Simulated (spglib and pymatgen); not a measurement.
## Be$_{5}$Fe in F-43m

Space group F-43m (No. 216); a = b = c = 5.8386 Å, α = β = γ = 90.00°

| atom | site | symmetry | x | y | z |
|---|---|---|---|---|---|
| Be | 16e | .3m | 0.8758 | 0.8758 | 0.8758 |
| Be | 4b | -43m | 0.5000 | 0.5000 | 0.5000 |
| Fe | 4c | -43m | 0.2500 | 0.2500 | 0.2500 |

Task: Decompose the zone-centre vibrations into irreducible representations and say which are IR or Raman active.

Result: Point group -43m, 6 atoms in the primitive cell, 18 modes. Γ = A1 + E + T1 + 4T2. Acoustic: T2. IR active: 3T2. Raman active: A1 + E + 3T2. Silent: T1. (Labels as in phonopy's character tables, standard setting.)

Structure: Materials Project mp-1025010, relaxed with DFT. Worked out with spglib and pymatgen to 0.01 Å.
